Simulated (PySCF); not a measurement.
Gas-phase reaction: 2 SiH₂ + 2 C₃H₈ = 2 CH₃SiH₃ + C₄H₈ (cyclic)

Energies from PySCF, thermal terms from the rigid-rotor harmonic-oscillator model, ideal gas at 1 bar. † marks an energy on the PBE0/def2-TZVP geometry and frequencies; other levels use their own. CCSD(T) freezes the core. 6-31G* has spherical d functions here. All species are closed-shell singlets. B3LYP is the form with VWN-RPA correlation. CCSD(T) isn't extrapolated to the basis-set limit. The harmonic model lacks anharmonicity and excited electronic states, which grow with temperature; levels with a mode under 35 cm⁻¹ are left out. Internal rotation in C₃H₈, CH₃SiH₃ is treated as a harmonic vibration of one conformer, which makes the entropy rough.

```csv
level,"ΔE electronic, kJ","ΔH°(298 K), kJ","ΔS°(298 K), J/K","ΔG°(1800 K), kJ"
B3LYP/6-31G*,-316,-317,-177,-20
B3LYP/def2-TZVP†,-331,-332,-178,-33
BLYP/def2-TZVP†,-311,-313,-178,-13
CCSD(T)/def2-SVP†,-314,-316,-178,-16
HF/def2-TZVP†,-325,-326,-178,-27
PBE0/def2-QZVP†,-373,-374,-178,-75
PBE0/def2-TZVP,-372,-373,-178,-74
```
ΔH° is lowest at PBE0/def2-QZVP† and highest at BLYP/def2-TZVP†. No reference value is set beside these.
